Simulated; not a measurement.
Input file for the program: R-CCSD(T)/aug-cc-pVDZ on CH6AsBr (a complex), monomers drawn apart or pushed together. The run froze 29 orbitals, filled d shells among them.

Input for the program:
```yaml
crystal:
  periodic: [false, false, false]
  atoms:
    - {symbol: As, position_ang: [-0.16200513, 0.17629576, -0.31535778]}
    - {symbol: H, position_ang: [-1.20082346, -0.91808891, -0.51505773]}
    - {symbol: H, position_ang: [0.96449427, -0.83068732, -0.13223707]}
    - {symbol: H, position_ang: [0.09795560, 0.29750990, -1.81486621]}
    - {symbol: C, position_ang: [-1.42468264, 0.44520688, 6.40476245]}
    - {symbol: Br, position_ang: [-1.26437170, -1.49550692, 6.19391165]}
    - {symbol: H, position_ang: [-1.25955909, 0.88806068, 5.42859642]}
    - {symbol: H, position_ang: [-0.67017430, 0.75975393, 7.11711072]}
    - {symbol: H, position_ang: [-2.42373263, 0.65239998, 6.77169888]}
basis:
  gaussian:
    orbitals: aug-cc-pVDZ
magnetization: {spin_polarized: false}
correlation: {method: ccsd_t, electrons: outside_noble_gas}
scf: {lower_state_search: off}
```

### Question
What total energy does the run end on?

### Answer
-4848.3875 hartree (reference determinant -4847.9061, T1 diagnostic 0.011).

### Question
How many basis functions does it have, and what does it roughly cost on one machine?

### Answer
149 functions; very roughly 30 core-seconds.
